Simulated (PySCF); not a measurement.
Gas-phase reaction: SbF5 ⇌ SbF3 + 2 F

Method: PySCF energies plus ideal-gas RRHO corrections (1 bar). † marks an energy on the PBE0/def2-TZVP geometry and frequencies. MP2 and CCSD(T) freeze the core. Open shells (unrestricted): F (multiplicity 2, electronic degeneracy 6); the rest are closed-shell singlets. Spin-orbit splitting is ignored; it lowers the true energy and changes the entropy of F. B3LYP is the form with VWN-RPA correlation. Sb: scalar-relativistic def2 core potential, no spin-orbit coupling. MP2 isn't extrapolated to the basis-set limit; its ΔH°(298 K) is 558.9 kJ in def2-SVP and 605.5 kJ in def2-TZVPP. CCSD(T) isn't extrapolated to the basis-set limit; its ΔH°(298 K) is 492.9 kJ in def2-SVP and 558.0 kJ in def2-TZVPP. The harmonic model lacks anharmonicity and excited electronic states, which grow with temperature; levels with a mode under 35 cm⁻¹ are left out. Soft modes under 120 cm⁻¹ make the harmonic entropy rough for SbF5.

ΔH° and ΔS° at 298 K: B3LYP/def2-TZVP† 531 kJ, 278 J/K; CCSD(T)/def2-SVP† 493 kJ, 278 J/K; MP2/def2-SVP† 559 kJ, 278 J/K; PBE0/def2-QZVP† 562 kJ, 278 J/K; r2SCAN/def2-TZVP† 585 kJ, 278 J/K.

### Question
With the heat capacities included, give log10 K (1 bar) at 500, 1000, 1200, 1400, 2000 K from B3LYP/def2-TZVP†, CCSD(T)/def2-SVP†, MP2/def2-SVP†, PBE0/def2-QZVP†, r2SCAN/def2-TZVP†.

### Answer
| T (K) | B3LYP/def2-TZVP† | CCSD(T)/def2-SVP† | MP2/def2-SVP† | PBE0/def2-QZVP† | r2SCAN/def2-TZVP† |
|---|---|---|---|---|---|
| 500 | -40.9 | -37.0 | -43.9 | -44.2 | -46.6 |
| 1000 | -13.2 | -11.2 | -14.7 | -14.8 | -16.0 |
| 1200 | -8.6 | -7.0 | -9.8 | -10.0 | -11.0 |
| 1400 | -5.3 | -3.9 | -6.4 | -6.5 | -7.4 |
| 2000 | 0.5 | 1.5 | -0.2 | -0.3 | -0.9 |
